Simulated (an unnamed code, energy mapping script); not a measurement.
## MnI: energy mapping under PBE+U (4 eV)

Aim: the exchange couplings of MnI from the energies of a few collinear orders, and the ordering temperature that they give.

Calculated with the unnamed code; PBE with U = 4 eV on Mn d, ortho-atomic projectors; plane waves, U on orthogonalised atomic orbitals unless named otherwise, collinear spin, no spin–orbit coupling.

## (1) The starting structure

The structure is cubic, space group F-43m (No. 216). Conventional cell: a = 7.362 Å, b = 7.362 Å, c = 7.362 Å, α = 90.00°, β = 90.00°, γ = 90.00°. Mn has 4 I at 3.19 Å nearest. Nearest to I lie 4 Mn at 3.19 Å. invented: CuI (F-43m) with Mn for Cu. Farther neighbours and most contacts between anions are not listed.

This cell was built for the study (invented: CuI (F-43m) with Mn for Cu), not taken from an experiment; the compound need not form in this structure.

The cell was relaxed beforehand in the unnamed code under PBE with U = 4 eV on Mn d, ortho-atomic projectors, from parallel moments.

The U corrects the self-interaction that lets semilocal functionals spread d and f electrons too far. Its value here is typed, not computed.

## (2) Probe run

One run in the crystal's own cell, under PBE with U = 3.6 eV on Mn d, ortho-atomic projectors, shows which elements keep a moment. Transition or f elements with 0.3 μB or more enter the spin model; moments induced on other atoms do not.

input.yaml

```yaml
crystal:
  lattice:
    - [0.0, 3.681062287, 3.681062287]
    - [3.681062287, 0.0, 3.681062287]
    - [3.681062287, 3.681062287, 0.0]
  atoms:
    - { symbol: Mn, position: [0.25, 0.25, 0.25], spin: 4.5 }
    - { symbol: I, position: [0.0, 0.0, 0.0] }
magnetization:
  spin_polarized: true
kpoints:
  mp_grid: { grid: [6, 6, 6] }
hamiltonian:
  xc: pbe
  hubbard:
    sites: [{ species: Mn, l: d, u_eff: 3.6 }]
    projectors: ortho-atomic
scf:
  occupations: { method: fermi_dirac, width: 0.05 }
output:
  eigenvalues: true
```

On the command line:

```
dft run input.yaml --threads 4 --pin off --max-ram 8192MiB --backend cpu --events-out ev --progress --plain --runs-dir out
```

Numbers of over 12 decimals in the logs are rounded to 6 here.

The program printed:

```text
Engine: dft, aarch64-unknown-linux-gnu
Pseudopotentials: kind: paw
Pseudopotential: Mn, paw, valence charge 15, recommended cutoff 420 eV (normal), Mn.paw
Pseudopotential: I, paw, valence charge 17, recommended cutoff 420 eV (normal), I.paw
Functional definition: PBE
  parameter kappa = 0.804
  parameter beta = 0.066725
  exchange = pbe_x(kappa = kappa, mu = beta*pi^2/3)
  correlation = pbe_c(beta = beta)
Crystal: 2 atoms, lattice volume = 99.758 Å³
Basis set: ecut = 420 eV, 1917 PW (Γ)
Bands: 23, of which v1, the nominal top of the filled ones, is band 16 counted from 1 (15 counted from 0)
Symmetry: 24 space group operations
Space group: F-43m (ITA 216), of the structure as read, at distance tolerance 4.6e-5 Å
Magnetic group: BNS 216.74 (UNI 1576), of the structure as read, at distance tolerance 4.6e-5 Å
k-points: 16 of 216 (time reversal used)
Non-local potential: Mn, projectors of the file, l = 0: 3, l = 1: 2, l = 2: 3, l = 3: 1
Non-local potential: I, projectors of the file, l = 0: 2, l = 1: 2, l = 2: 2, l = 3: 2
PAW form: soft (Blöchl's): semilocal exchange-correlation on the pseudo side does not see the compensation charge
PAW one-centre angular grid: Mn, 590 points (default); XC on 64 Gauss nodes
PAW one-centre angular grid: I, 590 points (default); XC on 64 Gauss nodes
Initial density: superposition of atomic densities (chi_scale 0.1, normalization cell, long waves kept (reshape's long-wave potential 0.00 eV rms))
Starting moments: Σ|m| = 4.5 μB on 1 of 2 sites
Initial wavefunctions: pseudopotential atomic-orbital guess
Functional: x = pbe(κ = 0.804, μ = 0.219515), c = pbe(β = 0.066725)
SCF iter   1: F=—  HF=-11417.077757 eV  |F-HF|=—  |Δ(HF+E_count)|=         —  Δρ=3.00e-1 (↑7.07e-2 ↓3.00e-1)  dr2=1.74e2  dr2_m=1.36e1  M=0.698 μB ∫|m|=1.295 μB  β_m=0.30  ethr=3.10e-3  ⟨swp⟩=6.7  Hψ=3510  notcnv=0
preconditioner: auto → none  [metal: Δε(μ)=0.037 eV  Ē_g=8.897 eV  σ=0.050 eV  W_gap=0.18  n_scr=14 (ndim 8)  ℏωp=13.9 eV  f_vac=0.258  D(μ)=4.22/eV (n_scr^D=26)  sad-step TF]
SCF iter   2: F=—  HF=-11411.424333 eV  |F-HF|=—  |Δ(HF+E_count)|=    5.65e0  Δρ=8.88e-2 (↑5.20e-2 ↓8.88e-2)  dr2=1.07e1  dr2_m=9.92e-1  M=5.276 μB ∫|m|=5.276 μB  β_m=1.00  ethr=3.10e-3  ⟨swp⟩=4.2  Hψ=2252  notcnv=0  defer=31
SCF iter   3: F=—  HF=-11409.861698 eV  |F-HF|=—  |Δ(HF+E_count)|=    1.56e0  Δρ=4.55e-2 (↑2.26e-2 ↓4.55e-2)  dr2=3.47e0  dr2_m=1.67e-1  M=5.792 μB ∫|m|=5.792 μB  β_m=1.00  ethr=3.10e-3  ⟨swp⟩=4.1  Hψ=1964  notcnv=0  defer=25
SCF iter   4: F=—  HF=-11409.475366 eV  |F-HF|=—  |Δ(HF+E_count)|=   3.86e-1  Δρ=2.25e-2 (↑8.20e-3 ↓2.25e-2)  dr2=1.07e0  dr2_m=5.50e-2  M=5.863 μB ∫|m|=5.865 μB  β_m=0.30  ethr=3.10e-3  ⟨swp⟩=2.8  Hψ=1712  notcnv=0  defer=26
Mixer restart at iter 4: flushing history
[...]
SCF iter   7: F=—  HF=-11409.870977 eV  |F-HF|=—  |Δ(HF+E_count)|=   9.01e-2  Δρ=5.69e-4 (↑5.68e-4 ↓5.69e-4)  dr2=2.59e-4  dr2_m=2.38e-4  M=5.861 μB ∫|m|=5.865 μB  β_m=0.66  ethr=3.60e-5  ⟨swp⟩=2.5  Hψ=1502  notcnv=0  defer=23
SCF iter   8: F=—  HF=-11409.871004 eV  |F-HF|=—  |Δ(HF+E_count)|=   2.64e-5  Δρ=1.94e-4 (↑8.64e-5 ↓1.94e-4)  dr2=1.14e-4  dr2_m=4.92e-6  M=5.861 μB ∫|m|=5.864 μB  β_m=0.64  ethr=8.09e-7  ⟨swp⟩=2.2  Hψ=1367  notcnv=0  defer=23
SCF iter   9: F=—  HF=-11409.870979 eV  |F-HF|=—  |Δ(HF+E_count)|=   2.42e-5  Δρ=5.13e-5 (↑5.13e-5 ↓3.89e-5)  dr2=1.15e-6  dr2_m=1.76e-6  M=5.861 μB ∫|m|=5.865 μB  β_m=0.66  ethr=3.56e-7  ⟨swp⟩=2.5  Hψ=1091  notcnv=0  defer=23
SCF iter  10: F=—  HF=-11409.870981 eV  |F-HF|=—  |Δ(HF+E_count)|=   1.37e-6  Δρ=1.55e-5 (↑1.55e-5 ↓8.20e-6)  dr2=1.12e-7  dr2_m=9.87e-8  M=5.861 μB ∫|m|=5.865 μB  β_m=0.83  ethr=3.59e-9  ⟨swp⟩=2.0  Hψ=1144  notcnv=0  defer=23
SCF iter  11: F=-11409.870981 eV  HF=-11409.870981 eV  |F-HF|=8.37e-9  |Δ(HF+E_count)|=   2.32e-7  Δρ=2.33e-6 (↑2.33e-6 ↓2.11e-6)  dr2=1.87e-9  dr2_m=4.23e-9  M=5.861 μB ∫|m|=5.865 μB  ethr=3.13e-10  ⟨swp⟩=7.7  Hψ=3004  notcnv=0
SCF 1 converged in 11 iterations: F = -11409.870981 eV  dr2 = 1.87e-9
[...]
SCF converged after 11 iterations
Magnetization: 5.8612 μB (18.9306 up, 13.0694 down)
Absolute magnetization: 5.8640 μB (∫|ρ↑−ρ↓|, with the PAW one-centre terms)
Spin contamination: 0.0112 ħ² per cell (⟨S²⟩ above its minimum at these occupations)
Per-site moments (μB) at R_I (Å): [(5.182422, 1.315006), (0.162665, 1.315006)]
Free energy (F): -11409.870981 eV
Harris-Foulkes:  -11409.870981 eV  (|F-HF|=8.37e-9)
Internal energy: -11409.865107 eV  (E = F + TS)
E sigma→0 (E₀):  -11409.868044 eV
Entropy (-TS):   -0.005874 eV (-2.937 meV/atom)
Fermi energy:    4.503873 eV
--- Per-component energies (eV) ---
  E_band       = -875.929099
  E_kinetic    = 479.608963
  E_local      = -5458.747941  (includes V_loc(G=0)·N_el)
  E_nonlocal   = 161.629301
  E_hartree    = 2469.365184
  E_xc         = -235.910864
  E_vxc        = -266.132942  (∫ρ·V_xc dr)
  E_hubbard    = 0.141843  (on-site DFT+U / exact-exchange correction)
  E_vhub       = -8.847545  (the Hubbard potential's part of the band-sum identity)
  E_paw        = -6121.314366  (= ΣΔE_a)
  E_vpaw       = -722.167596  (= ΣTr[D̂ρ^β])
  E_aug_tail   = 0.000002  (compensation charges beyond the density's cutoff)
  E_ewald      = -2704.637230
  E_smearing   = -0.005874  (= −TS)
  E_closure    = 0.000000  (closes the sum)
  Σ components = -11409.870981   (vs F -11409.870981, Δ=0.00e0)
--- Band table (eV; the first three rows and the last of 32) ---
  k-point 0 ↑: bands = [... 12 lower, -2.8449, -2.6694, -2.6694, 1.1675, 1.1675, 1.1675, 2.0156, 6.6883, ... 3 higher]
  k-point 1 ↑: bands = [... 12 lower, -2.8080, -2.6697, -2.6697, 0.3757, 1.0869, 1.0869, 2.7676, 6.4929, ... 3 higher]
  k-point 2 ↑: bands = [... 12 lower, -2.6973, -2.6650, -2.6650, -0.4984, 0.9352, 0.9352, 3.3596, 6.7967, ... 3 higher]
  k-point 15 ↓: bands = [... 12 lower, 0.4763, 5.1795, 5.2761, 5.4712, 5.5072, 5.6315, 6.3391, 6.9274, ... 3 higher]
Occupation matrices written to <dir>
```

Run time: 3.6 s. Hardware: 4 threads of Arm Neoverse V1, shared host; peak memory 0.45 GiB.

Spin moment in the sphere by atom:

| atom | spin moment in the sphere (μB) |
| --- | --- |
| Mn1 | 5.18 |
| I2 | 0.16 |

The run ends ferromagnetic; Mn carries the moments.

## (3) One set of occupation matrices for all orders

A corrected shell can settle in several orbital fillings. One parallel run, with an occupation width a fifth wider than the orders use, therefore is to supply the occupation matrices. All orders start from them.

input.yaml, the sections that differ from step 2:

```yaml
kpoints:
  mp_grid: { grid: [9, 9, 9] }
hamiltonian:
  xc: pbe
  hubbard:
    sites: [{ species: Mn, l: d, u_eff: 4.0 }]
    projectors: ortho-atomic
scf:
  occupations: { method: fermi_dirac, width: 0.06 }
# crystal, magnetization, output: as in step 2
```

The program printed:

```text
[...]
Crystal: 2 atoms, lattice volume = 99.758 Å³
Basis set: ecut = 420 eV, 1917 PW (Γ)
Bands: 23, of which v1, the nominal top of the filled ones, is band 16 counted from 1 (15 counted from 0)
Symmetry: 24 space group operations
[...]
k-points: 35 of 729 (time reversal used)
[...]
Starting moments: Σ|m| = 4.5 μB on 1 of 2 sites
[...]
SCF iter   1: F=—  HF=-11416.348420 eV  |F-HF|=—  |Δ(HF+E_count)|=         —  Δρ=2.73e-1 (↑6.84e-2 ↓2.73e-1)  dr2=1.48e2  dr2_m=1.08e1  M=1.179 μB ∫|m|=1.586 μB  β_m=0.30  ethr=3.10e-3  ⟨swp⟩=6.6  Hψ=7690  notcnv=0
[...]
SCF iter  11: F=-11409.855925 eV  HF=-11409.855925 eV  |F-HF|=6.18e-9  |Δ(HF+E_count)|=   2.15e-7  Δρ=2.04e-6 (↑2.04e-6 ↓1.90e-6)  dr2=2.28e-9  dr2_m=3.21e-9  M=5.849 μB ∫|m|=5.852 μB  ethr=3.13e-10  ⟨swp⟩=7.7  Hψ=6532  notcnv=0
SCF 1 converged in 11 iterations: F = -11409.855925 eV  dr2 = 2.28e-9
[...]
SCF converged after 11 iterations
Magnetization: 5.8488 μB (18.9244 up, 13.0756 down)
Absolute magnetization: 5.8517 μB (∫|ρ↑−ρ↓|, with the PAW one-centre terms)
[...]
Per-site moments (μB) at R_I (Å): [(5.182653, 1.315006), (0.156445, 1.315006)]
Free energy (F): -11409.855925 eV
[...]
Internal energy: -11409.846463 eV  (E = F + TS)
E sigma→0 (E₀):  -11409.851194 eV
Entropy (-TS):   -0.009461 eV (-4.731 meV/atom)
Fermi energy:    4.511392 eV
[...]
--- Band table (eV; the first three rows and the last of 70) ---
  k-point 0 ↑: bands = [... 12 lower, -3.0543, -2.8894, -2.8894, 1.1606, 1.1606, 1.1606, 2.0131, 6.6870, ... 3 higher]
  k-point 1 ↑: bands = [... 12 lower, -3.0379, -2.8897, -2.8897, 0.7013, 1.1227, 1.1227, 2.4602, 6.5595, ... 3 higher]
  k-point 2 ↑: bands = [... 12 lower, -2.9875, -2.8890, -2.8890, 0.0444, 1.0301, 1.0301, 3.0307, 6.4978, ... 3 higher]
  k-point 34 ↓: bands = [... 12 lower, 0.4983, 5.3532, 5.4905, 5.6170, 5.6890, 5.8339, 6.2952, 7.3551, ... 3 higher]
Occupation matrices written to <dir>
```

Wall time 7.2 s (4 threads); peak memory 0.54 GiB; 25 s of CPU time.

This step gave:

| Item | Value |
| --- | --- |
| final state | ferromagnetic |
| electrons in the corrected shells | 5.068 e |
| largest moment | 5.183 μB |

## (4) Run 1 (parallel; cell A, 4 atoms)

The parallel order is the zero of energy for this cell and mesh.

input.yaml

```yaml
crystal:
  lattice:
    - [0.0, -3.681062287, -3.681062287]
    - [0.0, 3.681062287, -3.681062287]
    - [7.362124574, 0.0, 0.0]
  atoms:
    - { symbol: Mn, position: [0.0, 0.5, 0.75], spin: 4.5 }
    - { symbol: Mn, position: [0.5, 0.0, 0.25], spin: 4.5 }
    - { symbol: I, position: [0.5, 0.5, 0.5] }
    - { symbol: I, position: [0.0, 0.0, 0.0] }
magnetization:
  spin_polarized: true
kpoints:
  mp_grid: { grid: [7, 7, 5] }
hamiltonian:
  xc: pbe
  hubbard:
    sites:
      - { species: Mn, l: d, u_eff: 4.0 }
      - { site: 0, l: d, u_eff: 4.0, starting_ns: [{ spin: up, occupation_matrix: mn1_major }, { spin: down, occupation_matrix: mn1_minor }] }
      - { site: 1, l: d, u_eff: 4.0, starting_ns: [{ spin: up, occupation_matrix: mn1_major }, { spin: down, occupation_matrix: mn1_minor }] }
    projectors: ortho-atomic
    occupation_matrices:
      mn1_major:
        matrix:
          - [0.999, 0.0, 0.0, 0.0, 0.0]
          - [0.0, 0.999, 0.0, 0.0, 0.0]
          - [0.0, 0.0, 0.999, 0.0, 0.0]
          - [0.0, 0.0, 0.0, 0.999, 0.0]
          - [0.0, 0.0, 0.0, 0.0, 0.999]
      mn1_minor:
        matrix:
          - [0.005, 0.0, 0.0, 0.0, 0.0]
          - [0.0, 0.021, 0.0, 0.0, 0.0]
          - [0.0, 0.0, 0.021, 0.0, 0.0]
          - [0.0, 0.0, 0.0, 0.005, 0.0]
          - [0.0, 0.0, 0.0, 0.0, 0.021]
scf:
  occupations: { method: fermi_dirac, width: 0.05 }
output:
  eigenvalues: true
  write_density: true
  write_potential: true
  elf: true
  volumetric_format: npy
```

The program printed:

```text
[...]
Crystal: 4 atoms, lattice volume = 199.517 Å³
Basis set: ecut = 420 eV, 3881 PW (Γ)
Bands: 44, of which v1, the nominal top of the filled ones, is band 32 counted from 1 (31 counted from 0)
Symmetry: 16 space group operations
[...]
k-points: 30 of 245 (time reversal used)
[...]
Starting moments: Σ|m| = 9 μB on 2 of 4 sites
[...]
SCF iter   1: F=—  HF=-22831.676295 eV  |F-HF|=—  |Δ(HF+E_count)|=         —  Δρ=2.50e-1 (↑6.64e-2 ↓2.50e-1)  dr2=2.56e2  dr2_m=1.72e1  M=3.215 μB ∫|m|=3.654 μB  β_m=0.30  ethr=3.10e-3  ⟨swp⟩=8.6  Hψ=11081  notcnv=0  defer=11
[...]
SCF iter  11: F=-22819.708438 eV  HF=-22819.708438 eV  |F-HF|=1.09e-8  |Δ(HF+E_count)|=   3.93e-7  Δρ=1.90e-6 (↑1.43e-6 ↓1.90e-6)  dr2=2.63e-9  dr2_m=4.94e-9  M=11.747 μB ∫|m|=11.754 μB  ethr=1.56e-10  ⟨swp⟩=12.3  Hψ=11023  notcnv=0
SCF 1 converged in 11 iterations: F = -22819.708438 eV  dr2 = 2.63e-9
[...]
SCF converged after 11 iterations
Magnetization: 11.7473 μB (37.8736 up, 26.1264 down)
Absolute magnetization: 11.7533 μB (∫|ρ↑−ρ↓|, with the PAW one-centre terms)
[...]
Per-site moments (μB) at R_I (Å): [(5.191561, 1.315006), (5.191561, 1.315006), (0.161814, 1.315006), (0.161814, 1.315006)]
Free energy (F): -22819.708438 eV
[...]
Internal energy: -22819.695516 eV  (E = F + TS)
E sigma→0 (E₀):  -22819.701977 eV
Entropy (-TS):   -0.012922 eV (-3.231 meV/atom)
Fermi energy:    4.520699 eV
[...]
--- Specified on-site occupations, and those of the state reported ---
  electrons in the specified blocks: 10.1360 specified, 10.1352 found
  site 0 (l=d) ↑: largest change of an orbital's occupation 0.0005; electrons 4.9950 specified, 4.9964 found; spectral distance 0.0008
[...]
site 1 (l=d) ↓: largest change of an orbital's occupation 0.0004; electrons 0.0730 specified, 0.0712 found; spectral distance 0.0008
[...]
--- Band table (eV; the first three rows and the last of 60) ---
  k-point 0 ↑: bands = [... 28 lower, -2.8685, -2.8267, -0.8042, 0.4115, 0.4115, 1.1622, 1.1623, 1.1623, ... 8 higher]
  k-point 1 ↑: bands = [... 28 lower, -2.8706, -2.8519, -0.6839, 0.4765, 0.4765, 0.7288, 1.0817, 1.0817, ... 8 higher]
  k-point 2 ↑: bands = [... 28 lower, -2.8832, -2.8762, -0.3522, 0.1374, 0.6519, 0.6519, 0.8818, 0.8818, ... 8 higher]
  k-point 29 ↓: bands = [... 28 lower, 5.4764, 5.4842, 5.6180, 5.6312, 5.6944, 5.6969, 5.8265, 5.8289, ... 8 higher]
Occupation matrices written to <dir>
```

The job ended after 28 s (4 threads; peak memory 0.79 GiB; 96 s of CPU time).

Spin moment in the sphere by atom:

| atom | spin moment in the sphere (μB) |
| --- | --- |
| Mn1 | 5.19 |
| Mn2 | 5.19 |
| I3 | 0.16 |
| I4 | 0.16 |

The run ends ferromagnetic.

Spin density in the ac plane of the conventional cell at fractional y = 0.000, with atoms of I within 0.2 Å of it.

Ten even steps from '_' (-0.60 × 1e-2 e/Å³) to '@' (2.50 × 1e-2 e/Å³), each cell a mean:
```
::**@@++--::::::::::::::::::::::::==%%@@--
%%@@##==--::--::::::::::::::----::--++%%@@
%%##==------==----::::::::----==------++%%
==------==++++==--::::::----==++====----==
::::--==++**++==--::::::--==++++++==--::::
::::--==++**++==--::::::::--==++++++==--::
::::--==++++==------====----====++==----::
::::----==------==**%%##++------==----::::
::::::::--::--==##@@@@@@%%++--::----::::::
::::::::::::--++@@**::--@@##==::::::::::::
::::::::::::--**@@++__::@@%%==::::::::::::
::::::::::::--++%%%%++**@@##--::::::::::::
::::::----------**%%@@@@##==----------::::
::::--======------++**++==----======--::::
::::--==++++==--------------==++++++==--::
::::--==++**++==--::::::::--++****++--::::
--------++++++==--::::::--==++++++==------
**++------======--::::::::--======----==++
@@%%**----------::::::::::----------==##@@
++%%%%++--::::::::::::::::::::::::--##@@**
__++@@**--::::::::::::::::::::::::==%%%%::
```
Columns run along a (7.4 Å), rows up along c (7.4 Å), edges of the conventional cell, whose origin can differ from the input's. Atoms in or near the plane, at fractional coordinates: I at (0.50, 0.50), I at (0.00, 0.00).

ELF in the ac plane of the conventional cell at fractional y = 0.000, with atoms of I within 0.2 Å of it. It is the smooth field of the valence electrons, not physical close to the nuclei.

Ten even steps from '0' (0.00) to '9' (0.71), each cell a mean:
```
358984100000000269973
679973100000000259987
999852100000000137999
998531110000001124799
764211111222211112357
321111124676532111122
000111358999964211000
000012589999996310000
000013799867899520000
000014898534799620000
000015998443699720000
000014898645899620000
000012699888998410000
000012479999985211000
111111246898753111111
442211122454321111234
986321111111111113578
999732100000001125899
889962100000000148998
468984100000000269975
548994100000000279963
```
Columns run along a (7.4 Å), rows up along c (7.4 Å), edges of the conventional cell, whose origin can differ from the input's. Atoms in or near the plane, at fractional coordinates: I at (0.50, 0.50), I at (0.00, 0.00).

(Continued in part 2 of 3.)

[Logs and program files are shortened in this print: banners, set-up blocks, solver, clock and traceback lines can be left out without a mark of their own.]

[Logs are printed without paths, hosts, clocks, repeated set-up lines and the standing remarks that a program may print on its own settings, such as how far it seeks lower states.]

[Hosts, paths, dates, database ids (printed as entryN), source tags and the programs' standing remarks are cut or masked in the printed files.]

[Where a cell is said to come from a database of computed structures, the database is the Materials Project.]
